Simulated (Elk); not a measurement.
## Sensitivity of a calculation on LiAu (Pm-3m, 2 atoms in the cell) to its settings

```
CELL_PARAMETERS angstrom
      3.08395     0.00000     0.00000
      0.00000     3.08395     0.00000
      0.00000     0.00000     3.08395
ATOMIC_POSITIONS crystal
  Li 0.00000 0.00000 0.00000
  Au 0.50000 0.50000 0.50000
```

Base run A: PBEsol, all-electron FP-LAPW, Elk's shipped species files, APW+lo basis with extra local orbitals (Elk), self-consistent single point.

Its settings: xctype = 22; rgkmax = 8; stype = 1; swidth = 0.00367493 Ha; ngridk = 11 11 11; vkloff = 0.5 0.5 0.5; gmaxvr = 14 1/bohr; nxlo = 2; lorbcnd = true; rmtscf = 0.98; lmaxi = 2.

The starting cell comes from a database of computed structures (which also holds hypothetical and non-ambient phases and stackings), without a prior relaxation at this level. Values depend on the basis (sphere radii, cutoffs, local orbitals), which need not be converged.

ΔE is the total energy (no entropy term) per atom less that of run A. 

Runs B sample the zone with one or two k-points, far too few for so small a cell.

Run A gave: k-points 56; valence electrons 34.

Runs:
- B: 2 x 2 x 1 supercell at the zone centre alone; ngridk: 11 11 11 → 1 1 1; vkloff: 0.5 0.5 0.5 → default
- C: swidth: 0.00367493 Ha → 0.0110248 Ha
- D: ngridk: 11 11 11 → 9 9 9; vkloff: 0.5 0.5 0.5 → default
- E: gmaxvr: 14 1/bohr → 7.9 1/bohr
- F: rgkmax: 8 → 8.58
- G: lmaxapw: default → 10
- H: isgkmax: default → -3
- I: stype: 1 → 2
- J: lmaxi: 2 → 4; tforce: default → true; lmaxapw: default → 10; lmaxo: default → 8

Task: What does run D change against A?

Result: The total energy rises by 11.2 meV/atom.

Task: What does run H change against A?

Result: The total energy falls by 2.0 meV/atom.

Task: What does run J change against A?

Result: The total energy goes up by 2.1 meV/atom.

```json
[
 {"run": "A", "ΔE (meV/atom)": "0.00", "k-points": "56", "valence electrons": "34"},
 {"run": "B", "ΔE (meV/atom)": "-23.8", "k-points": "1", "valence electrons": "136"},
 {"run": "C", "ΔE (meV/atom)": "0.09", "k-points": "56", "valence electrons": "34"},
 {"run": "D", "ΔE (meV/atom)": "11.2", "k-points": "35", "valence electrons": "34"},
 {"run": "E", "ΔE (meV/atom)": "-5.0", "k-points": "56", "valence electrons": "34"},
 {"run": "F", "ΔE (meV/atom)": "-1.53", "k-points": "56", "valence electrons": "34"},
 {"run": "G", "ΔE (meV/atom)": "1.58", "k-points": "56", "valence electrons": "34"},
 {"run": "H", "ΔE (meV/atom)": "-1.98", "k-points": "56", "valence electrons": "34"},
 {"run": "I", "ΔE (meV/atom)": "0.12", "k-points": "56", "valence electrons": "34"},
 {"run": "J", "ΔE (meV/atom)": "2.1", "k-points": "56", "valence electrons": "34"}
]
```
